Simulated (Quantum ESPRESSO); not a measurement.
Quantum ESPRESSO run on MgB2 (P1, 3 atoms in the cell): self-consistent single point.

Level of theory: PBE, SSSP 1.1.2 efficiency (PBE) pseudopotentials (plane waves; Quantum ESPRESSO 7.5).

The change in words: atoms moved at random. Reference geometry:
```
MgB2
1.0
    3.09000     0.00000     0.00000
   -1.54500     2.67602     0.00000
    0.00000     0.00000     3.52000
Mg B
1 2
Direct
  0.00000   0.00000   0.00000
  0.33333   0.66667   0.50000
  0.66667   0.33333   0.50000
```

Reference input (self-consistent single point, DFT, PBE, plane waves, SSSP 1.1.2 efficiency (PBE) pseudopotentials): ecutwfc = 40 Ry; ecutrho = 320 Ry; occupations = smearing; smearing = fermi-dirac; degauss = 0.0036749 Ry; potentials = {Mg: Mg.pbe-n-kjpaw_psl.0.3.0.UPF, B: b_pbe_v1.4.uspp.F.UPF}; K_POINTS = automatic 12 12 9 0 0 0; conv_thr = 1e-08 Ry; mixing_beta = 0.3. This run's input differs from it in these lines:

```diff
@@ -9,5 +9,3 @@
 &SYSTEM
- ibrav = 4
- celldm(1) = 5.8392537276
- celldm(3) = 1.139158575561
+ ibrav = 0
  nat = 3
@@ -27,6 +25,10 @@
 B     10.8100  b_pbe_v1.4.uspp.F.UPF
+CELL_PARAMETERS {angstrom}
+   1.5450000000    -2.6760180000     0.0000000000
+   1.5450000000     2.6760180000     0.0000000000
+   0.0000000000     0.0000000000     3.5200000000
 ATOMIC_POSITIONS {angstrom}
-Mg    0.0000000000    0.0000000000    0.0000000000
-B     0.0000000000    1.7840123326    1.7600000000
-B     1.5450000007    0.8920061663    1.7600000000
+Mg    0.0148180950   -0.0037598053    0.0030342400
+B     1.5075476550    0.8809317455    1.7464937600
+B     1.5676357950   -0.8771746162    1.7704720000
 K_POINTS {automatic}
```

The program printed (abridged):

```
     Self-consistent Calculation

     iteration #  1     ecut=    40.00 Ry     beta= 0.30

     total energy              =     -46.43254628 Ry
     estimated scf accuracy    <       0.30236030 Ry

     iteration #  2     ecut=    40.00 Ry     beta= 0.30

     total energy              =     -46.41952860 Ry
     estimated scf accuracy    <       0.05997116 Ry

     iteration #  3     ecut=    40.00 Ry     beta= 0.30

     total energy              =     -46.43215314 Ry
     estimated scf accuracy    <       0.00196037 Ry

   [... 4 blocks of this kind left out ...]

     iteration #  8     ecut=    40.00 Ry     beta= 0.30

     total energy              =     -46.43277125 Ry
     estimated scf accuracy    <       0.00000002 Ry

     iteration #  9     ecut=    40.00 Ry     beta= 0.30
     End of self-consistent calculation

     Number of k-points >= 100: set verbosity='high' to print the bands.

     the Fermi energy is     7.5337 ev

!    total energy              =     -46.43277126 Ry
     estimated scf accuracy    <          4.5E-09 Ry
     smearing contrib. (-TS)   =      -0.00035964 Ry
     internal energy E=F+TS    =     -46.43241163 Ry

     convergence has been achieved in   9 iterations

     Forces acting on atoms (cartesian axes, Ry/au):

     atom    1 type  1   force =    -0.00401463    0.00077831   -0.00116917
     atom    2 type  2   force =     0.01424364    0.00349938    0.00932037
     atom    3 type  2   force =    -0.01022901   -0.00427769   -0.00815120

     Total force =     0.022571     Total SCF correction =     0.000029

          total   stress  (Ry/bohr**3)                   (kbar)     P=      -15.29
  -0.00012828  -0.00002495   0.00000405          -18.87       -3.67        0.60
  -0.00002495  -0.00013139   0.00000163           -3.67      -19.33        0.24
   0.00000405   0.00000163  -0.00005217            0.60        0.24       -7.67

   JOB DONE.
```

The run converged in 9 iterations. Against the reference run the free energy goes up by 5.2 meV/atom, the pressure goes from -1.90 to -1.53 GPa and the largest force goes from 0.000 to 0.447 eV/Å. The full log also holds: “c_bands:  1 eigenvalues not converged”.

The starting cell has typed, rounded lattice constants, without a prior relaxation at this level. For this run, on top of that: atoms moved at random.

Cost on one core of a shared machine: roughly 40 s.
